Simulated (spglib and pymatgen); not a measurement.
```cif
data_H4Ba24O4Rb8Sb20
_chemical_formula_sum 'Rb8 Ba24 Sb20 H4 O4'
_space_group_name_H-M_alt 'I4/mcm'
_space_group_IT_number 140
_space_group_name_Hall '-I 4 2c'
_cell_length_a 8.89912
_cell_length_b 8.89912
_cell_length_c 28.50077
_cell_angle_alpha 90.000
_cell_angle_beta 90.000
_cell_angle_gamma 90.000
loop_
_atom_site_label
_atom_site_type_symbol
_atom_site_symmetry_multiplicity
_atom_site_Wyckoff_symbol
_atom_site_fract_x
_atom_site_fract_y
_atom_site_fract_z
_atom_site_occupancy
Rb1 Rb 8 h 0.33253 0.16747 0.00000 1
Ba1 Ba 16 l 0.34158 0.15842 0.19373 1
Ba2 Ba 8 f 0.00000 0.00000 0.09272 1
Sb1 Sb 16 l 0.11552 0.38448 0.10264 1
Sb2 Sb 4 a 0.00000 0.00000 0.25000 1
H1 H 4 c 0.00000 0.00000 0.00000 1
O1 O 4 b 0.00000 0.50000 0.25000 1
```

Q: Decompose the zone-centre vibrations into irreducible representations and say which are IR or Raman active.

A: Point group 4/mmm, 30 atoms in the primitive cell, 90 modes. Γ = 6A1g + 5A2g + 3B1g + 6B2g + 11Eg + 4A1u + 9A2u + 5B1u + 2B2u + 14Eu. Acoustic: A2u + Eu. IR active: 8A2u + 13Eu. Raman active: 6A1g + 3B1g + 6B2g + 11Eg. Silent: 5A2g + 4A1u + 5B1u + 2B2u. (Labels as in phonopy's character tables, standard setting.)

Structure: Materials Project mp-1192750, relaxed with DFT. Worked out with spglib and pymatgen to 0.01 Å.
